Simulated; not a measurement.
# What CaSiS3 (built on the sites of a database entry of CaSnO3) distorts into, part 2 of 3

Aim: this structure of CaSiS3 (built on the sites of a database entry of CaSnO3) is to be tested for unstable modes, and one is followed downhill.

DFT LDA, scalar-relativistic, plane waves, PAW.

So far, highest frequency on the path or at a solved wavevector (cm⁻¹): step 2 (phonons on a q mesh) 476. Also lowest frequency on the path (cm⁻¹): step 2 -239.

The structure was built from a prototype and need not be the compound's stable phase.

## 5. Energy along the mode, all amplitudes (two of the runs are shown above)

An imaginary frequency means negative curvature, so the energy should fall and then rise again as anharmonic terms take over.

Numbers from this step:

```yaml
depth_at_the_lowest_point_sampled: 283.2 meV/atom
largest_atomic_shift_at_that_point: 0.6 Å
```

Table of energy from the parent by largest atomic shift:

| largest atomic shift (Å) | energy from the parent (meV/atom) |
| --- | --- |
| 0.000 | 0 |
| 0.040 | -1.39 |
| 0.080 | -5.55 |
| 0.140 | -16.9 |
| 0.220 | -41.3 |
| 0.320 | -85.9 |
| 0.450 | -165 |
| 0.600 | -283 |

Displacement at unit largest shift by atom:

| atom | x (Å) | y (Å) | z (Å) | size |
| --- | --- | --- | --- | --- |
| Ca1 | 0.000 | 0.000 | 0.000 | 0.000 |
| Ca2 | 0.000 | 0.000 | 0.000 | 0.000 |
| Si3 | -0.577 | 0.577 | 0.577 | 0.999 |
| Si4 | 0.577 | -0.577 | -0.577 | 0.999 |
| S5 | 0.000 | -0.254 | -0.254 | 0.359 |
| S6 | 0.000 | 0.254 | 0.254 | 0.359 |
| S7 | -0.254 | 0.000 | 0.254 | 0.359 |
| S8 | 0.254 | 0.000 | -0.254 | 0.359 |
| S9 | -0.254 | 0.254 | 0.000 | 0.359 |
| S10 | 0.254 | -0.254 | 0.000 | 0.359 |

The lowest of the steps tried is the last one, at 0.6 Å, 283 meV/atom below the parent; the bottom of the well need not coincide with a step.

## 6. Relaxing from the distorted cell

Starting from the lowest point found, all atoms and the cell are let go, so that strain and other modes of the same symmetry can join in.

input.yaml reads:

```yaml
crystal:
  lattice:
    - [4.9888460449, 4.9888460449, 0.0]
    - [4.9888460449, 0.0, 4.9888460449]
    - [4.9888460449, 0.0, -4.9888460449]
  atoms:
    - { symbol: Ca, position: [0.5, 0.25, 0.75] }
    - { symbol: Ca, position: [0.5, 0.75, 0.25] }
    - { symbol: Si, position: [0.0694369316, -0.0347184658, -0.1041553974] }
    - { symbol: Si, position: [-0.0694369316, 0.5347184658, 0.6041553974] }
    - { symbol: S, position: [0.4695038223, 0.0, 0.5304961777] }
    - { symbol: S, position: [0.5304961777, 0.5, -0.0304961777] }
    - { symbol: S, position: [0.0, 0.5, -0.0304961777] }
    - { symbol: S, position: [0.0, 0.0, 0.5304961777] }
    - { symbol: S, position: [0.5304961777, -0.0304961777, -0.0304961777] }
    - { symbol: S, position: [0.4695038223, 0.5304961777, 0.5304961777] }
kpoints:
  mp_grid: { grid: [6, 6, 6] }
hamiltonian:
  xc: lda
scf:
  occupations: { method: methfessel_paxton, width: 0.15 }
output:
  forces: true
  stress: true
  eigenvalues: true
  write_density: true
  write_potential: true
  elf: true
  volumetric_format: npy
relax:
  adjacent_minimum: "off"
  f_tol: 0.002
  max_steps: 120
  cell: { stress_tol: 0.03 }
```

Command:

```
dft run input.yaml --threads 4 --pin off --max-ram 7168MiB --backend cpu --events-out ev --progress --plain --runs-dir out
```

Numbers of over 12 decimals in the logs are rounded to 6 here.

The log of the run:

```text
[...]
Crystal: 10 atoms, lattice volume = 248.331 Å³
Basis set: ecut = 420 eV, 4909 PW (Γ)
Bands: 42, of which v1, the nominal top of the filled ones, is band 32 counted from 1 (31 counted from 0)
Symmetry: 12 space group operations
[...]
k-points: 32 of 216
[...]
SCF iter   1: F=—  HF=-9978.338845 eV  |F-HF|=—  |Δ(HF+E_count)|=         —  Δρ=5.16e-3  dr2=6.32e-2  ethr=1.77e-3  ⟨swp⟩=10.7  Hψ=6824  notcnv=0
[...]
SCF iter   8: F=-9978.322579 eV  HF=-9978.322579 eV  |F-HF|=4.19e-9  |Δ(HF+E_count)|=   3.51e-8  S|Δr|=    0.00e0  Δρ=1.61e-6  dr2=9.14e-9  ethr=1.56e-10  ⟨swp⟩=13.9  Hψ=9028  notcnv=0
SCF 1 converged in 8 iterations: F = -9978.322579 eV  dr2 = 9.14e-9
[...]
relax step   1: F+E_penalty+E_count = -9978.32257883 eV  Δ(F+E_penalty+E_count) = +0.000e0 eV  max|allowed force component| = 1.645e0 eV/Å  Δτ_max = 0.0000 Å  P = +0.582 GPa  Ω = 248.331 Å³  (8 SCF iters, dr2 threshold 1.00e-7 eV, accepted)
Crystal: 10 atoms, lattice volume = 252.461 Å³
Basis set: ecut = 420 eV, 4945 PW (Γ)
[...]
SCF iter   7: F=-9980.372562 eV  HF=-9980.372562 eV  |F-HF|=1.68e-7  |Δ(HF+E_count)|=   3.72e-7  S|Δr|=    0.00e0  Δρ=9.44e-6  dr2=2.36e-7  ethr=1.56e-9  ⟨swp⟩=14.8  Hψ=10715  notcnv=0
SCF 2 converged in 7 iterations: F = -9980.372562 eV  dr2 = 2.36e-7
relax step   2: F+E_penalty+E_count = -9980.37256196 eV  Δ(F+E_penalty+E_count) = -2.050e0 eV  max|allowed force component| = 1.803e0 eV/Å  Δτ_max = 0.1949 Å  P = +0.668 GPa  Ω = 252.461 Å³  energy of the carried Pulay correction = -2.485e-4 eV  (7 SCF iters, dr2 threshold 1.00e-6 eV, accepted)
Crystal: 10 atoms, lattice volume = 254.216 Å³
Basis set: ecut = 420 eV, 4987 PW (Γ)
[...]
SCF iter   7: F=-9982.522819 eV  HF=-9982.522819 eV  |F-HF|=7.14e-8  |Δ(HF+E_count)|=   1.12e-7  S|Δr|=    0.00e0  Δρ=6.04e-6  dr2=1.15e-7  ethr=1.56e-9  ⟨swp⟩=15.3  Hψ=10914  notcnv=0
SCF 3 converged in 7 iterations: F = -9982.522819 eV  dr2 = 1.15e-7
relax step   3: F+E_penalty+E_count = -9982.52281935 eV  Δ(F+E_penalty+E_count) = -2.150e0 eV  max|allowed force component| = 1.385e0 eV/Å  Δτ_max = 0.1915 Å  P = +2.081 GPa  Ω = 254.216 Å³  energy of the carried Pulay correction = -3.528e-4 eV  (7 SCF iters, dr2 threshold 1.00e-6 eV, accepted)
[... from here on, the SCF cycles and remarks between the steps are left out ...]
relax step   4: F+E_penalty+E_count = -9984.20085344 eV  Δ(F+E_penalty+E_count) = -1.678e0 eV  max|allowed force component| = 6.419e-1 eV/Å  Δτ_max = 0.1993 Å  P = +3.898 GPa  Ω = 263.988 Å³  energy of the carried Pulay correction = -9.206e-4 eV  (7 SCF iters, dr2 threshold 1.00e-6 eV, accepted)
relax step   5: F+E_penalty+E_count = -9985.01896190 eV  Δ(F+E_penalty+E_count) = -8.181e-1 eV  max|allowed force component| = 4.888e-1 eV/Å  Δτ_max = 0.1950 Å  P = +1.811 GPa  Ω = 285.552 Å³  energy of the carried Pulay correction = -2.101e-3 eV  (7 SCF iters, dr2 threshold 1.00e-6 eV, accepted)
relax step   6: F+E_penalty+E_count = -9985.42899390 eV  Δ(F+E_penalty+E_count) = -4.100e-1 eV  max|allowed force component| = 3.406e-1 eV/Å  Δτ_max = 0.1923 Å  P = +2.209 GPa  Ω = 300.844 Å³  energy of the carried Pulay correction = -2.882e-3 eV  (8 SCF iters, dr2 threshold 1.00e-6 eV, accepted)
relax step   7: F+E_penalty+E_count = -9985.81580547 eV  Δ(F+E_penalty+E_count) = -3.868e-1 eV  max|allowed force component| = 2.992e-1 eV/Å  Δτ_max = 0.1978 Å  P = +0.168 GPa  Ω = 319.120 Å³  energy of the carried Pulay correction = -3.761e-3 eV  (8 SCF iters, dr2 threshold 1.00e-6 eV, accepted)
relax step   8: F+E_penalty+E_count = -9986.21974266 eV  Δ(F+E_penalty+E_count) = -4.039e-1 eV  max|allowed force component| = 1.310e-1 eV/Å  Δτ_max = 0.1613 Å  P = +1.053 GPa  Ω = 331.615 Å³  energy of the carried Pulay correction = -4.330e-3 eV  (7 SCF iters, dr2 threshold 1.00e-6 eV, accepted)
relax step   9: F+E_penalty+E_count = -9986.53523488 eV  Δ(F+E_penalty+E_count) = -3.155e-1 eV  max|allowed force component| = 1.784e-1 eV/Å  Δτ_max = 0.0949 Å  P = +0.643 GPa  Ω = 340.098 Å³  energy of the carried Pulay correction = -4.704e-3 eV  (7 SCF iters, dr2 threshold 1.00e-6 eV, accepted)
relax step  10: F+E_penalty+E_count = -9986.81689417 eV  Δ(F+E_penalty+E_count) = -2.817e-1 eV  max|allowed force component| = 2.030e-1 eV/Å  Δτ_max = 0.0745 Å  P = +0.378 GPa  Ω = 338.500 Å³  energy of the carried Pulay correction = -4.634e-3 eV  (7 SCF iters, dr2 threshold 1.00e-6 eV, accepted)
relax step  11: F+E_penalty+E_count = -9986.96806711 eV  Δ(F+E_penalty+E_count) = -1.512e-1 eV  max|allowed force component| = 1.853e-1 eV/Å  Δτ_max = 0.1008 Å  P = +0.910 GPa  Ω = 329.984 Å³  energy of the carried Pulay correction = -4.257e-3 eV  (7 SCF iters, dr2 threshold 1.00e-6 eV, accepted)
relax step  12: F+E_penalty+E_count = -9987.01385540 eV  Δ(F+E_penalty+E_count) = -4.579e-2 eV  max|allowed force component| = 8.887e-2 eV/Å  Δτ_max = 0.0422 Å  P = -0.047 GPa  Ω = 335.021 Å³  energy of the carried Pulay correction = -4.481e-3 eV  (7 SCF iters, dr2 threshold 1.00e-6 eV, accepted)
relax step  13: F+E_penalty+E_count = -9987.01719226 eV  Δ(F+E_penalty+E_count) = -3.337e-3 eV  max|allowed force component| = 3.482e-2 eV/Å  Δτ_max = 0.0111 Å  P = -0.046 GPa  Ω = 337.286 Å³  energy of the carried Pulay correction = -4.581e-3 eV  (6 SCF iters, dr2 threshold 4.94e-7 eV, accepted)
relax step  14: F+E_penalty+E_count = -9987.01785041 eV  Δ(F+E_penalty+E_count) = -6.582e-4 eV  max|allowed force component| = 3.200e-3 eV/Å  Δτ_max = 0.0056 Å  P = +0.015 GPa  Ω = 336.204 Å³  energy of the carried Pulay correction = -4.534e-3 eV  (6 SCF iters, dr2 threshold 7.58e-8 eV, accepted)
relax step  15: F+E_penalty+E_count = -9987.01782156 eV  Δ(F+E_penalty+E_count) = +2.885e-5 eV  max|allowed force component| = 1.154e-2 eV/Å  Δτ_max = 0.0013 Å  P = -0.013 GPa  Ω = 336.427 Å³  energy of the carried Pulay correction = -4.543e-3 eV  (7 SCF iters, dr2 threshold 6.40e-10 eV, rejected (line search))
relax step  16: F+E_penalty+E_count = -9987.01785303 eV  Δ(F+E_penalty+E_count) = -2.615e-6 eV  max|allowed force component| = 4.216e-4 eV/Å  Δτ_max = 0.0005 Å  P = +0.002 GPa  Ω = 336.335 Å³  energy of the carried Pulay correction = -4.539e-3 eV  (8 SCF iters, accepted)
relax step  17: F+E_penalty+E_count = -9987.19053011 eV  Δ(F+E_penalty+E_count) = -1.727e-1 eV  max|allowed force component| = 3.376e-3 eV/Å  Δτ_max = 0.0000 Å  P = +0.511 GPa  Ω = 336.335 Å³  stress off target by 1.26e0 GPa  SCF on the basis re-selected at this cell (its energy is not comparable with the rows above)  (8 SCF iters)
relax step  18: F+E_penalty+E_count = -9987.22722269 eV  Δ(F+E_penalty+E_count) = -3.669e-2 eV  max|allowed force component| = 2.361e-2 eV/Å  Δτ_max = 0.0267 Å  P = +0.141 GPa  Ω = 341.056 Å³  energy of the carried Pulay correction = -2.630e-4 eV  (6 SCF iters, dr2 threshold 1.00e-6 eV, accepted)
relax step  19: F+E_penalty+E_count = -9987.24836793 eV  Δ(F+E_penalty+E_count) = -2.115e-2 eV  max|allowed force component| = 1.858e-2 eV/Å  Δτ_max = 0.0435 Å  P = -0.022 GPa  Ω = 344.311 Å³  energy of the carried Pulay correction = -4.364e-4 eV  (6 SCF iters, dr2 threshold 1.00e-6 eV, accepted)
relax step  20: F+E_penalty+E_count = -9987.24876775 eV  Δ(F+E_penalty+E_count) = -3.998e-4 eV  max|allowed force component| = 2.688e-3 eV/Å  Δτ_max = 0.0030 Å  P = -0.015 GPa  Ω = 344.148 Å³  energy of the carried Pulay correction = -4.192e-4 eV  (6 SCF iters, dr2 threshold 2.16e-8 eV, accepted)
relax step  21: F+E_penalty+E_count = -9987.24877332 eV  Δ(F+E_penalty+E_count) = -5.574e-6 eV  max|allowed force component| = 5.153e-3 eV/Å  Δτ_max = 0.0012 Å  P = +0.007 GPa  Ω = 344.077 Å³  energy of the carried Pulay correction = -4.139e-4 eV  (6 SCF iters, dr2 threshold 4.52e-10 eV, accepted)
relax step  22: F+E_penalty+E_count = -9987.24879191 eV  Δ(F+E_penalty+E_count) = -1.859e-5 eV  max|allowed force component| = 5.447e-4 eV/Å  Δτ_max = 0.0007 Å  P = +0.001 GPa  Ω = 344.019 Å³  energy of the carried Pulay correction = -4.094e-4 eV  (6 SCF iters, dr2 threshold 1.66e-9 eV, accepted)
[...]
SCF iter   6: F=-9987.249564 eV  HF=-9987.249564 eV  |F-HF|=1.82e-12  |Δ(HF+E_count)|=  1.09e-11  S|Δr|=    0.00e0  Δρ=2.86e-8  dr2=5.22e-12  ethr=1.00e-12  ⟨swp⟩=10.6  Hψ=7710  notcnv=0
SCF 23 converged in 6 iterations: F = -9987.249564 eV  dr2 = 5.22e-12
relax step  23: F+E_penalty+E_count = -9987.24956377 eV  Δ(F+E_penalty+E_count) = -7.719e-4 eV  max|allowed force component| = 5.074e-4 eV/Å  Δτ_max = 0.0000 Å  P = +0.001 GPa  Ω = 344.019 Å³  stress off target by 6.27e-3 GPa  SCF on the basis re-selected at this cell (its energy is not comparable with the rows above)  (6 SCF iters)
[...]
SCF converged after 6 iterations
[...]
Free energy (F): -9987.249564 eV
[...]
Internal energy: -9987.251245 eV  (E = F + TS)
E sigma→0 (E₀):  -9987.249984 eV
Entropy (-TS):   0.001682 eV (0.168 meV/atom)
Fermi energy:    1.772071 eV
Step filling:    the computed levels leave a gap of 0.3644 eV = 2.4 smearing widths at the electron count; against every level under it full and every level over it empty, smearing changes F+E_penalty+E_count by +0.281 meV and its σ→0 estimate by -0.139 meV
[...]
--- Forces (eV/Å), atoms counted from 1 ---
  atom   1  Ca     0.00000000     0.00000000    -0.00000000
  atom   2  Ca    -0.00000000     0.00000000    -0.00000000
  atom   3  Si    -0.00027082     0.00027082     0.00027082
  atom   4  Si     0.00027082    -0.00027082    -0.00027082
  atom   5  S      0.00050740     0.00025699     0.00025699
  atom   6  S     -0.00050740    -0.00025699    -0.00025699
  atom   7  S      0.00025699     0.00050740    -0.00025699
  atom   8  S     -0.00025699    -0.00050740     0.00025699
  atom   9  S      0.00025699    -0.00025699     0.00050740
  atom  10  S     -0.00025699     0.00025699    -0.00050740
  max |Σ_I F_I| component: 1.16e-17 eV/Å
--- Stress (GPa, compression-positive) ---
        0.001427      -0.002424      -0.002424
       -0.002424       0.001427       0.002424
       -0.002424       0.002424       0.001427
  P = ⅓ Tr σ = 0.0014 GPa (0.014 kbar)
--- Band table (eV; the first three rows and the last of 32) ---
  k-point 0: bands = [... 28 lower, 0.5141, 0.5141, 1.3166, 1.5764, 1.9408, 2.6312, 3.4086, 4.5348, ... 6 higher]
  k-point 1: bands = [... 28 lower, 0.4784, 0.4784, 1.3235, 1.5684, 1.9845, 2.5943, 3.4697, 4.6953, ... 6 higher]
  k-point 2: bands = [... 28 lower, 0.4022, 0.4022, 1.3389, 1.5511, 2.0896, 2.5120, 3.6472, 4.4331, ... 6 higher]
  k-point 31: bands = [... 28 lower, -0.0735, 0.3209, 0.7350, 0.7872, 2.3726, 2.9181, 4.4901, 4.9671, ... 6 higher]
--- Relaxed structure (21 steps of the walk, 20 accepted, 2 SCFs on fresh bases) ---
  F+E_penalty+E_count = -9987.24956377 eV   max|allowed force component| = 5.074e-4 eV/Å   (the final SCF, on the basis selected at the relaxed cell)
  cell:  # Å, volume = 344.0195 Å³
    - [5.019894, 5.019894, 0.0]
    - [5.019894, 0.0, 5.019894]
    - [6.223940, -1.204046, -6.223940]
  atoms:
    - { symbol: Ca, position: [0.5, 0.250000, 0.75] }
    - { symbol: Ca, position: [0.5, 0.750000, 0.250000] }
    - { symbol: Si, position: [0.265020, -0.132510, -0.397530] }
    - { symbol: Si, position: [-0.265020, 0.632510, 0.897530] }
    - { symbol: S, position: [0.471244, 0.00347017, 0.532226] }
    - { symbol: S, position: [0.528756, 0.496530, -0.032226] }
    - { symbol: S, position: [0.00694034, 0.496530, -0.032226] }
    - { symbol: S, position: [-0.00694034, 0.00347017, 0.532226] }
    - { symbol: S, position: [0.528756, -0.025286, -0.032226] }
    - { symbol: S, position: [0.471244, 0.525286, 0.532226] }
```

Run time: 2.3 min. Hardware: 4 threads of Arm Neoverse V2, shared host; peak memory 0.9 GiB.

[end of part 2 of 3]

[Logs are printed without paths, hosts, clocks, repeated set-up lines and the standing remarks that a program may print on its own settings, such as how far it seeks lower states.]

[Hosts, paths, dates, database ids (printed as entryN), source tags and the programs' standing remarks are cut or masked in the printed files.]
